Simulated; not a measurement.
**Mg on Cu(110): change of the work function**

Wanted: Δφ(θ) for Mg/Cu(110), starting from the hollow site.

Main program and level: unnamed code; plane-wave DFT, PBE, built-in PAW.

Most raw output is cut from this account.

### Step 1. Set-up

The cell holds 4 atoms: 4 Cu. Its edges and angles: a = 3.610 Å, b = 2.553 Å, c = 21.829 Å, α = 90.0°, β = 90.0°, γ = 90.0°. Vacuum lies along c.

### Step 2. The clean slab

The bare slab comes first, as the zero from which every change is counted. The two lowest layers are held at bulk places and the upper ones relax. The dipole correction removes the false field that a one-sided slab makes across the periodic vacuum, so each face gets a flat vacuum level of its own.

Input file input.yaml:

```yaml
crystal:
  lattice:
    - [3.61, 0.0, 0.0]
    - [0.0, 2.5526554801, 0.0]
    - [0.0, 0.0, 21.8289832201]
  atoms:
    - { symbol: Cu, position: [0.5, 0.5, 0.412295887] }
    - { symbol: Cu, position: [0.0, 0.0, 0.4707652957] }
    - { symbol: Cu, position: [0.5, 0.5, 0.5292347043] }
    - { symbol: Cu, position: [0.0, 0.0, 0.587704113] }
kpoints:
  mp_grid: { grid: [12, 12, 1] }
hamiltonian:
  xc: pbe
scf:
  occupations: { method: fermi_dirac, width: 0.1 }
  convergence: { dr2_threshold: 1.0e-08 }
efield:
  axis: 3
  dipole_correction: true
  ramp_position: 0.97
  ramp_width: 0.06
relax:
  f_tol: 0.02
  max_steps: 60
  constraints: [{ sites: [0, 1] }]
output:
  write_potential: true
  write_density: true
  volumetric_format: npy
```

Launch:

```bash
> dft run input.yaml --threads 4 --pin off --max-ram 16384MiB --backend cpu --events-out ev --progress --plain --runs-dir out
```

Elapsed: 36 s, on 4 threads of Arm Neoverse V1, shared host; peak memory 0.69 GiB.

The steps of the relaxation:

| step | energy less that of the first step (eV) | largest force component (eV/Å) |
| --- | --- | --- |
| 1 | 0.0000 | 0.4337 |
| 2 | -0.0113 | 0.3031 |
| 3 | -0.0216 | 0.0062 |

Forces are held to the 4 operations that the run works with; a distortion that breaks them can't arise in this run.

The atoms that moved most (Å):

| atom | dx | dy | dz | length |
| --- | --- | --- | --- | --- |
| Cu3 | 0.000 | 0.000 | 0.076 | 0.076 |
| Cu4 | 0.000 | 0.000 | -0.034 | 0.034 |

Final coordinates:

```xyz
4
Lattice="3.6100 0.0000 0.0000 0.0000 2.5527 0.0000 0.0000 0.0000 21.8290" Properties=species:S:1:pos:R:3
Cu    1.8050    1.2763    9.0000
Cu    0.0000    0.0000   10.2763
Cu    1.8050    1.2763   11.6287
Cu    0.0000    0.0000   12.7950
```

Numbers from this step:

```
energy at zero smearing   : -26498.8397 eV
work function, upper face : 4.434 eV
dipole along the normal   : -3.62e-4 e·Å
```

Running mean over 1.276 Å of the planar mean; the ramp of the sawtooth is left out. Table of electron's electrostatic potential energy less the Fermi level by z:

z (Å), electron's electrostatic potential energy less the Fermi level (eV) and a bar from the least value:
```
      3.0       4.43 ##############################
      3.5       4.43 ##############################
      4.0       4.43 ##############################
      4.5       4.43 ##############################
      5.0       4.43 ##############################
      5.5       4.42 ##############################
      6.0       4.40 ##############################
      6.5       4.35 ##############################
      7.0       4.17 #############################
      7.5       3.53 ############################
      8.0       0.97 #######################
      8.5      -3.83 ############
      9.0      -7.52 #####
      9.5      -8.51 ##
     10.0      -8.65 ##
     10.5      -8.34 ###
     11.0      -8.19 ###
     11.5      -8.78 ##
     12.0      -9.65 
     12.5      -9.29 #
     13.0      -6.67 ######
     13.5      -1.85 #################
     14.0       2.39 ##########################
     14.5       3.90 #############################
     15.0       4.28 ##############################
     15.5       4.39 ##############################
     16.0       4.42 ##############################
     16.5       4.43 ##############################
     17.0       4.43 ##############################
     17.5       4.43 ##############################
     18.0       4.43 ##############################
     18.5       4.43 ##############################
```

The relaxation took 3 steps and lowered the energy by 0.022 eV; the largest force on the free atoms ends at 0.0062 eV/Å.

The work function of the upper face is 4.43 eV.

### Step 3. Adsorbate added, k-mesh 4×4×1, coverage 0.111 ML

System of this step: Mg/Cu(110). The cell holds 37 atoms: 36 Cu and 1 Mg. Cell: a = 10.830 Å, b = 7.658 Å, c = 23.533 Å, α = 90.0°, β = 90.0°, γ = 90.0°. Vacuum lies along c.

The clean slab as it ended is repeated in the plane and the adsorbate is set on one face; the cell's size fixes the coverage, and the k-mesh shrinks with it to keep the sampling density about even. Adsorbate and upper layers relax, since the dipole depends on the height.

Input file input.yaml:

```yaml
crystal:
  lattice:
    - [10.83, 0.0, 0.0]
    - [0.0, 7.6579664403, 0.0]
    - [0.0, 0.0, 23.5327819368]
  atoms:
    - { symbol: Cu, position: [0.1666666667, 0.1666666667, 0.3824452215] }
    - { symbol: Cu, position: [0.0, 0.0, 0.4366813821] }
    - { symbol: Cu, position: [0.1666666667, 0.1666666667, 0.4941487881] }
    - { symbol: Cu, position: [0.0, 0.0, 0.5437113588] }
    - { symbol: Cu, position: [0.1666666667, 0.5, 0.3824452215] }
    - { symbol: Cu, position: [0.0, 0.3333333333, 0.4366813821] }
    - { symbol: Cu, position: [0.1666666667, 0.5, 0.4941487881] }
    - { symbol: Cu, position: [0.0, 0.3333333333, 0.5437113588] }
[... 25 atom lines left out ...]
    - { symbol: Cu, position: [0.6666666667, 0.6666666667, 0.4366813821] }
    - { symbol: Cu, position: [0.8333333333, 0.8333333333, 0.4941487881] }
    - { symbol: Cu, position: [0.6666666667, 0.6666666667, 0.5437113588] }
    - { symbol: Mg, position: [0.1666666667, 0.1666666667, 0.6175547785] }
kpoints:
  mp_grid: { grid: [4, 4, 1] }
hamiltonian:
  xc: pbe
scf:
  occupations: { method: fermi_dirac, width: 0.1 }
  convergence: { dr2_threshold: 1.0e-08 }
efield:
  axis: 3
  dipole_correction: true
  ramp_position: 0.97
  ramp_width: 0.06
relax:
  f_tol: 0.02
  max_steps: 60
  constraints:
    - { sites: [0, 1, 4, 5, 8, 9, 12, 13, 16, 17, 20, 21, 24, 25, 28, 29, 32, 33] }
output:
  write_potential: true
  write_density: true
  volumetric_format: npy
```

Run time: 39 min. Hardware: 4 threads; peak memory 13 GiB.

The steps of the relaxation:

| step | energy less that of the first step (eV) | largest force component (eV/Å) |
| --- | --- | --- |
| 1 | 0.0000 | 0.8414 |
| 2 | -0.1222 | 0.3146 |
| 3 | -0.1470 | 0.1427 |
| 4 | -0.1502 | 0.1323 |
| 5 | -0.1534 | 0.0062 |

Forces are held to the 4 operations that the run works with; a distortion that breaks them can't arise in this run.

The atoms that moved most (Å):

| atom | dx | dy | dz | length |
| --- | --- | --- | --- | --- |
| Mg37 | 0.000 | 0.000 | -0.307 | 0.307 |
| Cu8 | -0.057 | -0.007 | 0.018 | 0.061 |
| Cu4 | -0.057 | 0.007 | 0.018 | 0.061 |
| Cu20 | 0.057 | -0.007 | 0.018 | 0.061 |
| Cu16 | 0.057 | 0.007 | 0.018 | 0.061 |
| Cu3 | 0.000 | 0.000 | -0.033 | 0.033 |
| Cu11 | 0.000 | 0.004 | 0.033 | 0.033 |
| Cu7 | 0.000 | -0.004 | 0.033 | 0.033 |

Final coordinates:

```xyz
37
Lattice="10.8300 0.0000 0.0000 0.0000 7.6580 0.0000 0.0000 0.0000 23.5328" Properties=species:S:1:pos:R:3
Cu    1.8050    1.2763    9.0000
Cu    0.0000    0.0000   10.2763
Cu    1.8050    1.2763   11.5959
Cu   -0.0574    0.0070   12.8133
Cu    1.8050    3.8290    9.0000
Cu    0.0000    2.5527   10.2763
Cu    1.8050    3.8251   11.6612
Cu   -0.0574    2.5457   12.8133
Cu    1.8050    6.3816    9.0000
Cu    0.0000    5.1053   10.2763
Cu    1.8050    6.3855   11.6612
Cu   -0.0226    5.1053   12.8008
Cu    5.4150    1.2763    9.0000
Cu    3.6100    0.0000   10.2763
Cu    5.4369    1.2763   11.6069
Cu    3.6674    0.0070   12.8133
Cu    5.4150    3.8290    9.0000
Cu    3.6100    2.5527   10.2763
Cu    5.4257    3.8333   11.6165
Cu    3.6674    2.5457   12.8133
Cu    5.4150    6.3816    9.0000
Cu    3.6100    5.1053   10.2763
Cu    5.4257    6.3774   11.6165
Cu    3.6326    5.1053   12.8008
Cu    9.0250    1.2763    9.0000
Cu    7.2200    0.0000   10.2763
Cu    9.0031    1.2763   11.6069
Cu    7.2200   -0.0032   12.7957
Cu    9.0250    3.8290    9.0000
Cu    7.2200    2.5527   10.2763
Cu    9.0143    3.8333   11.6165
Cu    7.2200    2.5558   12.7957
Cu    9.0250    6.3816    9.0000
Cu    7.2200    5.1053   10.2763
Cu    9.0143    6.3774   11.6165
Cu    7.2200    5.1053   12.7994
Mg    1.8050    1.2763   14.2258
```

Numbers from this step:

```yaml
energy_at_zero_smearing: -240413.8582 eV
work_function_upper_face: 3.911 eV
work_function_lower_face: 4.411 eV
dipole_along_the_normal: 0.2294 e·Å
step_between_the_vacuum_levels: -0.5005 eV
```

Running mean over 1.276 Å of the planar mean; the ramp of the sawtooth is left out. Electron's electrostatic potential energy less the Fermi level against z:

z (Å), electron's electrostatic potential energy less the Fermi level (eV) and a bar from the least value:
```
      3.0       4.41 ##############################
      3.5       4.41 ##############################
      4.0       4.41 ##############################
      4.5       4.41 ##############################
      5.0       4.41 ##############################
      5.5       4.40 ##############################
      6.0       4.39 ##############################
      6.5       4.34 ##############################
      7.0       4.16 #############################
      7.5       3.55 ############################
      8.0       0.96 #######################
      8.5      -3.82 ############
      9.0      -7.50 ####
      9.5      -8.49 ##
     10.0      -8.64 ##
     10.5      -8.38 ##
     11.0      -8.24 ###
     11.5      -8.77 ##
     12.0      -9.54 
     12.5      -9.25 #
     13.0      -6.93 ######
     13.5      -2.63 ###############
     14.0       1.10 #######################
     14.5       2.53 ##########################
     15.0       3.26 ############################
     15.5       3.68 ############################
     16.0       3.83 #############################
     16.5       3.88 #############################
     17.0       3.90 #############################
     17.5       3.91 #############################
     18.0       3.91 #############################
     18.5       3.91 #############################
     19.0       3.91 #############################
     19.5       3.91 #############################
     20.0       3.91 #############################
     20.5       3.91 #############################
```

The relaxation took 5 steps and lowered the energy by 0.15 eV; the largest force on the free atoms ends at 0.0062 eV/Å.

The covered face has 3.91 eV, -0.52 eV against the clean one; the bare back face has moved by -0.02 eV, a measure of how thin the slab is.

### Step 4. Adsorbate added, k-mesh 6×6×1, coverage 0.25 ML

System of this step: Mg/Cu(110). The cell holds 17 atoms: 16 Cu and 1 Mg. Cell: a = 7.220 Å, b = 5.105 Å, c = 23.533 Å, α = 90.0°, β = 90.0°, γ = 90.0°. Vacuum lies along c.

Another coverage, to see how the dipoles act on each other as their distance changes.

Input file input.yaml:

```yaml
crystal:
  lattice:
    - [7.22, 0.0, 0.0]
    - [0.0, 5.1053109602, 0.0]
    - [0.0, 0.0, 23.5327819368]
  atoms:
    - { symbol: Cu, position: [0.25, 0.25, 0.3824452215] }
    - { symbol: Cu, position: [0.0, 0.0, 0.4366813821] }
    - { symbol: Cu, position: [0.25, 0.25, 0.4941487881] }
    - { symbol: Cu, position: [0.0, 0.0, 0.5437113588] }
    - { symbol: Cu, position: [0.25, 0.75, 0.3824452215] }
    - { symbol: Cu, position: [0.0, 0.5, 0.4366813821] }
    - { symbol: Cu, position: [0.25, 0.75, 0.4941487881] }
    - { symbol: Cu, position: [0.0, 0.5, 0.5437113588] }
    - { symbol: Cu, position: [0.75, 0.25, 0.3824452215] }
    - { symbol: Cu, position: [0.5, 0.0, 0.4366813821] }
    - { symbol: Cu, position: [0.75, 0.25, 0.4941487881] }
    - { symbol: Cu, position: [0.5, 0.0, 0.5437113588] }
    - { symbol: Cu, position: [0.75, 0.75, 0.3824452215] }
    - { symbol: Cu, position: [0.5, 0.5, 0.4366813821] }
    - { symbol: Cu, position: [0.75, 0.75, 0.4941487881] }
    - { symbol: Cu, position: [0.5, 0.5, 0.5437113588] }
    - { symbol: Mg, position: [0.25, 0.25, 0.6175547785] }
kpoints:
  mp_grid: { grid: [6, 6, 1] }
hamiltonian:
  xc: pbe
scf:
  occupations: { method: fermi_dirac, width: 0.1 }
  convergence: { dr2_threshold: 1.0e-08 }
efield:
  axis: 3
  dipole_correction: true
  ramp_position: 0.97
  ramp_width: 0.06
relax:
  f_tol: 0.02
  max_steps: 60
  constraints: [{ sites: [0, 1, 4, 5, 8, 9, 12, 13] }]
output:
  dos: { projected: true, e_range: [-8, 4] }
  write_potential: true
  write_density: true
  volumetric_format: npy
  elf: true
```

It took 9.4 min on 4 threads; peak memory 4.6 GiB; 37 min of CPU time.

Relaxation path:

| step | energy less that of the first step (eV) | largest force component (eV/Å) |
| --- | --- | --- |
| 1 | 0.0000 | 0.7968 |
| 2 | -0.1161 | 0.2739 |
| 3 | -0.1419 | 0.1362 |
| 4 | -0.1476 | 0.1083 |
| 5 | -0.1520 | 0.0119 |

The run keeps the 4 symmetry operations that it works with, so distortions that break them were not tested.

The atoms that moved most (Å):

| atom | dx | dy | dz | length |
| --- | --- | --- | --- | --- |
| Mg17 | 0.000 | 0.000 | -0.310 | 0.310 |
| Cu12 | 0.076 | 0.004 | 0.027 | 0.081 |
| Cu16 | 0.076 | -0.004 | 0.027 | 0.081 |
| Cu4 | -0.076 | 0.004 | 0.027 | 0.081 |
| Cu8 | -0.076 | -0.004 | 0.027 | 0.081 |
| Cu7 | 0.000 | 0.000 | 0.066 | 0.066 |
| Cu15 | 0.000 | 0.000 | -0.057 | 0.057 |
| Cu11 | 0.000 | 0.000 | -0.053 | 0.053 |

The relaxed structure:

```
Cu Mg
1.0
     7.22000    0.00000    0.00000
     0.00000    5.10531    0.00000
     0.00000    0.00000   23.53278
Cu Mg
16 1
Cartesian
  1.8050 1.2763 9.0000
  0.0000 0.0000 10.2763
  1.8050 1.2763 11.6013
  -0.0759 0.0040 12.8221
  1.8050 3.8290 9.0000
  0.0000 2.5527 10.2763
  1.8050 3.8290 11.6944
  -0.0759 2.5486 12.8221
  5.4150 1.2763 9.0000
  3.6100 0.0000 10.2763
  5.4150 1.2763 11.5756
  3.6859 0.0040 12.8221
  5.4150 3.8290 9.0000
  3.6100 2.5527 10.2763
  5.4150 3.8290 11.5715
  3.6859 2.5486 12.8221
  1.8050 1.2763 14.2224
```

This step gave:

| Item | Value |
| --- | --- |
| energy at zero smearing | -107919.6354 eV |
| work function, upper face | 3.531 eV |
| work function, lower face | 4.408 eV |
| dipole along the normal | 0.1786 e·Å |
| step between the vacuum levels | -0.8769 eV |

The density of states has structure finer than the step of the table below, so its rows give means over 0.25 eV, whole bins alone (the curve runs from -8 to 1.98 eV). Peaks (eV: height): -3.040: 68.4, -2.830: 69.7, -2.710: 75.8, -2.590: 66.3, -2.140: 79.1, -1.770: 103, -1.620: 105.

Table of density of states by energy, zero at the Fermi level; means over each step:

energy (eV), density of states (states/eV a cell) and a bar:
```
    -7.75          2 
    -7.50          2 
    -7.25          2 
    -7.00          2 
    -6.75          2 
    -6.50          2 
    -6.25          1 
    -6.00          2 
    -5.75          5 #
    -5.50          4 #
    -5.25          5 #
    -5.00          7 ##
    -4.75          9 ###
    -4.50         15 #####
    -4.25         20 ######
    -4.00         28 #########
    -3.75         33 ###########
    -3.50         39 #############
    -3.25         41 #############
    -3.00         56 ###################
    -2.75         63 #####################
    -2.50         51 #################
    -2.25         64 #####################
    -2.00         65 ######################
    -1.75         89 ##############################
    -1.50         60 ####################
    -1.25          9 ##
    -1.00          8 ##
    -0.75          7 ##
    -0.50          6 ##
    -0.25          4 #
     0.00          9 ###
     0.25          5 #
     0.50          5 #
     0.75          7 ##
     1.00          7 ##
     1.25          5 #
     1.50          7 ##
     1.75          9 ###
```

Projected DOS per atom over height of the atomic layer and energy from the Fermi level. Layers: Cu4 Cu4 Cu4 Cu4 Mg from below.

Values in states/eV, 22 rows by 5 columns, each cell a mean:
```
0.26 0.21 0.17 0.20 0.18
0.20 0.16 0.13 0.16 0.22
0.27 0.24 0.19 0.24 0.54
0.22 0.20 0.22 0.21 0.14
0.35 0.32 0.34 0.34 0.26
0.34 0.24 0.29 0.26 0.36
0.49 0.36 0.41 0.34 0.41
4.31 2.46 1.77 1.45 0.21
6.22 3.45 3.93 5.44 0.19
4.02 3.08 3.17 4.45 0.22
3.41 3.77 3.47 4.35 0.20
2.10 3.21 2.73 2.80 0.16
1.11 2.79 2.76 1.98 0.13
0.60 1.80 2.38 1.11 0.25
0.42 0.98 1.21 0.65 0.08
0.24 0.45 0.44 0.35 0.10
0.20 0.31 0.27 0.27 0.13
0.10 0.18 0.19 0.14 0.06
0.05 0.14 0.17 0.08 0.02
0.04 0.14 0.17 0.08 0.02
0.04 0.13 0.16 0.07 0.02
0.04 0.13 0.16 0.06 0.01
```
Columns: height of the atomic layer (Å) from 9 to 14.2 (not evenly spaced); rows upwards: energy from the Fermi level (eV) from -7.96 to 1.95.

Electrostatic potential energy in the ca plane at fractional y = 0.250, with atoms of Cu and Mg within 0.2 Å of it. With pseudopotentials it is smooth inside the atoms' cores, unlike the true potential.

Ten even steps from '0' (-50 eV) to '9' (5 eV), each cell a mean:
```
99999999999999999999999999999999999999999999
99999999999999999999999999999999999999999999
99999999855789985568999999999999999999999999
99999998400279850016999999999999999999999999
99999998300068830005999999999999999999999999
99999998400279851026999999999999999999999999
99999999855789986568999999999999999999999999
99999999999999999899999999999999999999999999
99999999999999999999999999999999999999999999
99999999999999999999999999999999999999999999
99999999999999999999999999999999999999999999
99999999887899998789998878899999999999999999
99999998632489973237997534789999999999999999
99999998300169840005886100489999999999999999
99999998300169840005886100489999999999999999
99999998622489973137998524789999999999999999
99999999987899998789998878899999999999999999
99999999999999999999999999999999999999999999
99999999999999999999999999999999999999999999
```
Columns run along c (16.0 Å, from fractional 0.23 to 0.91 of the cell; values clipped at the 3rd and 97th percentile), rows up along a (7.2 Å). Atoms in or near the plane, at fractional coordinates: Cu at (0.38, 0.25), Cu at (0.49, 0.25), Cu at (0.38, 0.75), Cu at (0.49, 0.75), Mg at (0.60, 0.25).

ELF in the ca plane at fractional y = 0.250, with atoms of Cu and Mg within 0.2 Å of it. It is the smooth field of the valence electrons, not physical close to the nuclei.

Values, 10 rows by 16 columns, each cell a mean:
```
0.00 0.03 0.11 0.19 0.25 0.24 0.22 0.26 0.30 0.31 0.18 0.05 0.00 0.00 0.00 0.00
0.01 0.05 0.13 0.26 0.22 0.21 0.26 0.24 0.19 0.09 0.03 0.00 0.00 0.00 0.00 0.00
0.01 0.06 0.14 0.55 0.25 0.24 0.56 0.19 0.14 0.04 0.01 0.00 0.00 0.00 0.00 0.00
0.01 0.05 0.12 0.18 0.23 0.22 0.20 0.26 0.22 0.13 0.05 0.01 0.00 0.00 0.00 0.00
0.00 0.03 0.10 0.21 0.25 0.23 0.23 0.25 0.34 0.40 0.26 0.08 0.01 0.00 0.00 0.00
0.00 0.03 0.11 0.19 0.26 0.24 0.21 0.30 0.43 0.51 0.59 0.26 0.04 0.00 0.00 0.00
0.01 0.06 0.13 0.25 0.22 0.21 0.26 0.28 0.21 0.18 0.61 0.45 0.08 0.00 0.00 0.00
0.01 0.06 0.14 0.55 0.25 0.22 0.57 0.22 0.26 0.27 0.53 0.51 0.09 0.00 0.00 0.00
0.01 0.05 0.13 0.19 0.23 0.22 0.20 0.31 0.23 0.20 0.64 0.41 0.07 0.00 0.00 0.00
0.00 0.03 0.11 0.21 0.25 0.23 0.23 0.27 0.45 0.57 0.52 0.20 0.03 0.00 0.00 0.00
```
Columns run along c (16.0 Å, from fractional 0.23 to 0.91 of the cell), rows up along a (7.2 Å). Atoms in or near the plane, at fractional coordinates: Cu at (0.38, 0.25), Cu at (0.49, 0.25), Cu at (0.38, 0.75), Cu at (0.49, 0.75), Mg at (0.60, 0.25).

Valence density in the ca plane at fractional y = 0.250, with atoms of Cu and Mg within 0.2 Å of it. It is the smooth field of the valence electrons, not physical close to the nuclei.

Ten steps, logarithmic in the rise over the least value, from '0' (0 e/Å³) to '9' (48 e/Å³), each cell a mean:
```
00000000000000000000000000000000000000000000
00000000000000000000000000000000000000000000
00000000123210012321000000000000000000000000
00000000367520136752000000000000000000000000
00000001489621148973000000000000000000000000
00000000367510136752000000000000000000000000
00000000123210012321000000000000000000000000
00000000000000000000000000000000000000000000
00000000000000000000000000000000000000000000
00000000000000000000000000000000000000000000
00000000000000000000000000000000000000000000
00000000011100001110000000000000000000000000
00000000245310014541000243000000000000000000
00000001489620137973101576200000000000000000
00000001489620137973101576200000000000000000
00000000245310014541000243000000000000000000
00000000011100001110000000000000000000000000
00000000000000000000000000000000000000000000
00000000000000000000000000000000000000000000
```
Columns run along c (16.0 Å, from fractional 0.23 to 0.91 of the cell), rows up along a (7.2 Å). Atoms in or near the plane, at fractional coordinates: Cu at (0.38, 0.25), Cu at (0.49, 0.25), Cu at (0.38, 0.75), Cu at (0.49, 0.75), Mg at (0.60, 0.25).

The relaxation took 5 steps and lowered the energy by 0.15 eV; the largest force on the free atoms ends at 0.012 eV/Å.

By hand: a sheet of dipoles makes a step −p/(ε₀A) in the electron's potential. With e/ε₀ = 180.95 V·Å, p = 0.1786 e·Å and A = 36.86 Å², that is −180.95 × (0.1786) / 36.86 = -0.877 eV, and the two vacuum levels of the run differ by -0.877 eV.

The covered face has 3.53 eV, -0.90 eV against the clean one; the bare back face has moved by -0.02 eV, a measure of how thin the slab is.

(Part 1 of 2 ends here.)

[Logs are printed without paths, hosts, clocks, repeated set-up lines and the standing remarks that a program may print on its own settings, such as how far it seeks lower states.]

[Hosts, paths, dates, database ids (printed as entryN), source tags and the programs' standing remarks are cut or masked in the printed files.]

[Maps of the electrostatic potential energy from the program leave out the sawtooth potential of an applied field or a dipole correction, so their vacuum need not be flat; planar profiles and work functions include it.]

[The density of states shown here was stored with 400 of the rows of the run's finer table, so its peaks can read low, often by over a quarter, or be missed, and its means over a window can be off by a tenth or more.]
